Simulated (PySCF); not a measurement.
Gas-phase reaction: 5 HCN + C3H7 (n-propyl) + C2H3 (vinyl) ⇌ 5 CH3CN

Computed with PySCF and rigid-rotor harmonic-oscillator thermochemistry at 1 bar. 'Table' is the NASA 1993 thermochemical table (part measured, part estimated). † marks an energy on the PBE0/def2-TZVP geometry and frequencies; other levels use their own. Open shells (unrestricted): C3H7 (n-propyl) (multiplicity 2), C2H3 (vinyl) (multiplicity 2); the rest are closed-shell singlets. For this reaction the table lies outside the span of B3LYP, M06-2X, PBE0, r2SCAN, ωB97M-V, ωB97X-V in their largest bases here; which side is off was not settled. The table's entry may be an old estimate for C3H7 (n-propyl), C2H3 (vinyl), CH3CN (not checked at source).

r2SCAN/def2-TZVP† gives ΔH°(298 K) = -688.8 kJ.

**Question.** What does PBE/def2-SVP give, and where does the table lie?

**Answer.** PBE/def2-SVP: -738.0 kJ. Table: -753.1 kJ.
